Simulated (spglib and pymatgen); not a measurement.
Space group I-43d (No. 220); a = b = c = 10.594 Å, α = β = γ = 90.00°

```csv
atom,site,symmetry,x,y,z
Li,48e,1,0.0975,0.1272,0.2874
Li,12b,-4..,0.1250,0.5000,0.2500
Ge,16c,.3.,0.0425,0.0425,0.0425
```

Primitive lattice vectors (Å):
```
-5.2970   5.2970   5.2970
 5.2970  -5.2970   5.2970
 5.2970   5.2970  -5.2970
```

Task: Give the reciprocal lattice vectors (with 2π) and the volume of the Brillouin zone.

Result: rows in 1/Å:
```
0.0000  0.5931  0.5931
0.5931  0.0000  0.5931
0.5931  0.5931  0.0000
```

Zone volume 0.4172 Å⁻³.

Task: Reduce the Γ-centred 4×4×4 Monkhorst–Pack mesh by symmetry and time reversal: how many points are left?

Result: 8 of 64.

Task: Which high-symmetry points and path would a band plot use?

Result: One answer among several that fit: the path of Hinuma et al. (seekpath, lattice type cI1): Γ–H, H–N, N–Γ, Γ–P, P–H, P–N.

| point | k1 | k2 | k3 |
|---|---|---|---|
| Γ | 0.0000 | 0.0000 | 0.0000 |
| H | 0.5000 | -0.5000 | 0.5000 |
| N | 0.0000 | 0.0000 | 0.5000 |
| P | 0.2500 | 0.2500 | 0.2500 |

Coordinates from mp-1777 of the Materials Project (computed, not measured). Analysis: spglib and pymatgen, 0.01 Å.
